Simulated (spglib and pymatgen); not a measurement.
ZrRe₂ in P6₃/mmc

Space group P6₃/mmc (No. 194); a = b = 5.2846 Å, c = 8.6568 Å, α = β = 90.00°, γ = 120.00°

```csv
atom,site,symmetry,x,y,z
Zr,4f,3m.,0.3333,0.6667,0.0614
Re,6h,mm2,0.3429,0.1714,0.2500
Re,2a,-3m.,0.0000,0.0000,0.0000
```

Problem. Do the factor-group analysis of the Γ-point phonons.

Solution. Point group 6/mmm, 12 atoms in the primitive cell, 36 modes. Γ = 2A1g + A2g + 2B1g + 2E1g + 3E2g + 3A2u + B1u + 3B2u + 4E1u + 3E2u. Acoustic: A2u + E1u. IR active: 2A2u + 3E1u. Raman active: 2A1g + 2E1g + 3E2g. Silent: A2g + 2B1g + B1u + 3B2u + 3E2u. (Labels as in phonopy's character tables, standard setting.)

The structure is the DFT-relaxed one (GGA, GGA+U or r2SCAN) of Materials Project entry mp-12109. By spglib and pymatgen, symprec 0.01 Å.
